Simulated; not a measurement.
Convergence study of the plane-wave cutoff for Rb2ZnF4 (I4mm, 7 atoms in the cell)

```
CELL_PARAMETERS angstrom
     -2.06759     2.06759     6.86179
      2.06759    -2.06759     6.86179
      2.06759     2.06759    -6.86179
ATOMIC_POSITIONS crystal
  Rb 0.35663 0.35663 0.00000
  Rb 0.64701 0.64701 0.00000
  Zn 0.00000 0.00000 0.00000
  F  0.14774 0.14774 0.00000
  F  0.85226 0.85226 0.00000
  F  0.50000 0.00000 0.50000
  F  0.00000 0.50000 0.50000
```

Computed with PBEsol, default PAW files made with PBE (plane waves).

Base settings: basis.ecutwfc = 420 eV; kpoints.mp_grid.grid = 5 5 5; hamiltonian.xc = pbesol; hamiltonian.pseudopotentials = {kind: paw} (the program's default PAW files); scf.occupations.method = fixed.

The second cell is the first with its lattice scaled by 0.98.

The mesh stays at the base's, so the ladder's end is converged at best in this setting alone.

The first pressure column holds the program's estimate of the finite-basis (Pulay) stress, which hides part of the cutoff error; the other is without it.

Only quantities that move along the ladder and can be compared are tabulated.

The count of work is k-points × plane waves × bands × iterations; it is no time. 

The starting cell comes from a database of computed structures (which also holds hypothetical and non-ambient phases and stackings), without a prior relaxation at this level. Its lattice was rescaled by up to half a per cent. One atom was moved a little off its site on purpose.

```csv
basis.ecutwfc,free energy less the last step's (meV/atom),energy of the compressed cell less the first (meV/atom),pressure (GPa),pressure without the Pulay estimate (GPa),largest difference of a force vector from the last step's (eV/Å),count of work / last
145 eV,27388.74,-45.42,-15.75,-597.84,2.096,0.069
170 eV,15157.97,3.40,9.50,-399.84,1.633,0.087
190 eV,9067.34,79.79,8.82,-279.83,1.712,0.11
210 eV,5314.79,8.90,1.49,-190.65,0.668,0.10
230 eV,3062.01,15.56,-2.40,-126.43,0.103,0.12
250 eV,1760.13,-8.13,-3.31,-82.46,0.334,0.13
295 eV,465.68,4.09,-0.90,-28.38,0.052,0.16
335 eV,124.44,6.97,-0.60,-9.80,0.018,0.19
380 eV,23.76,7.85,-0.52,-2.78,0.003,0.23
420 eV,4.87,7.92,-0.52,-1.00,0.001,0.27
460 eV,1.73,7.87,-0.52,-0.59,0.001,0.30
505 eV,1.37,7.86,-0.52,-0.54,0.001,0.35
565 eV,1.11,7.85,-0.53,-0.54,0.001,0.42
630 eV,0.91,7.85,-0.53,-0.53,0.001,0.50
735 eV,0.78,7.85,-0.53,-0.54,0.001,0.62
840 eV,0.36,7.85,-0.53,-0.55,0.000,0.76
1010 eV,0.00,7.84,-0.53,-0.53,0.000,1.0
```

Coarsest basis.ecutwfc that holds the pressure within 1 GPa of the last step, with all finer ones: 295 eV, at 0.16 of the last step's count of work; the step before is off by 2.8 GPa.

Coarsest basis.ecutwfc that holds the energy of the compressed cell less the first within 0.5 meV/atom of the last step, with all finer ones: 380 eV, at 0.23 of the last step's count of work; the step before is off by 0.87 meV/atom.

Coarsest basis.ecutwfc that holds the pressure without the Pulay estimate within 0.2 GPa of the last step, with all finer ones: 460 eV, at 0.30 of the last step's count of work; the step before is off by 0.47 GPa.

The energy difference between the two cells stays within 1 meV/atom of the last step's from 335 eV on, the total only from 630 eV on: much of the error is common to both cells and cancels.

At the lowest cutoff the pressure without the Pulay estimate lies 597 GPa under the last step's, the usual sign of Pulay stress in an incomplete plane-wave basis.

Keys are those of the program.
